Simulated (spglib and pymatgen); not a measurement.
```cif
data_Ag5Au3S4
_chemical_formula_sum 'Ag5 S4 Au3'
_space_group_name_H-M_alt 'P1'
_space_group_IT_number 1
_space_group_name_Hall 'P 1'
_cell_length_a 4.63564
_cell_length_b 4.81267
_cell_length_c 13.62472
_cell_angle_alpha 91.308
_cell_angle_beta 91.023
_cell_angle_gamma 110.534
loop_
_atom_site_label
_atom_site_type_symbol
_atom_site_symmetry_multiplicity
_atom_site_Wyckoff_symbol
_atom_site_fract_x
_atom_site_fract_y
_atom_site_fract_z
_atom_site_occupancy
Ag1 Ag 1 a 0.07860 0.69040 0.24320 1
Ag2 Ag 1 a 0.70300 0.96360 0.74000 1
Ag3 Ag 1 a 0.52410 0.10680 0.39610 1
Ag4 Ag 1 a 0.34460 0.72900 0.01430 1
Ag5 Ag 1 a 0.13750 0.52290 0.45000 1
S1 S 1 a 0.93050 0.94840 0.00630 1
S2 S 1 a 0.97180 0.96760 0.48050 1
S3 S 1 a 0.52010 0.50560 0.27340 1
S4 S 1 a 0.57170 0.42490 0.75670 1
Au1 Au 1 a 0.22880 0.22610 0.13920 1
Au2 Au 1 a 0.25890 0.20340 0.62040 1
Au3 Au 1 a 0.23040 0.21120 0.87990 1
```

### Question
Which lines does a powder of this crystal give with Ag Kα radiation (λ = 0.560885 Å)?

### Answer
Simulated powder pattern, Ag Kα, λ = 0.560885 Å (kinematic, ideal powder, no thermal factors, no anomalous dispersion; the 30 strongest lines at most, above 1 %, up to 2θ = 30°):

```csv
2θ (°),I/Imax (%),hkl
7.14,43,(010)
7.41,100,(100)
7.59,20,(011)
7.84,14,(101)
8.29,21,(1 -1 0)
8.62,20,(1 -1 1)
8.63,22,(-1 1 1)
9.55,21,(-1 1 2)
10.12,31,(-1 0 3)
10.92,29,(-1 1 3)
11.68,65,(0 -1 4)
11.86,15,(-1 0 4)
11.97,24,(110)
12.03,57,(014)
12.18,31,(104)
12.29,14,(111)
12.57,27,(1 -1 4)
12.60,25,(-1 1 4)
13.60,33,(1 -2 0)
13.77,16,(1 -2 1)
14.14,25,(105)+(113)
14.30,15,(020)
14.33,24,(1 -2 2)
14.76,23,(-2 1 2)
15.01,48,(1 1 -4)
15.54,13,(114)
16.63,14,(2 -2 0)
17.42,16,(024)
18.32,17,(120)
18.97,17,(008)
```

The structure is the DFT-relaxed one (GGA, GGA+U or r2SCAN) of Materials Project entry mp-1247859. Worked out with spglib and pymatgen to 0.01 Å.
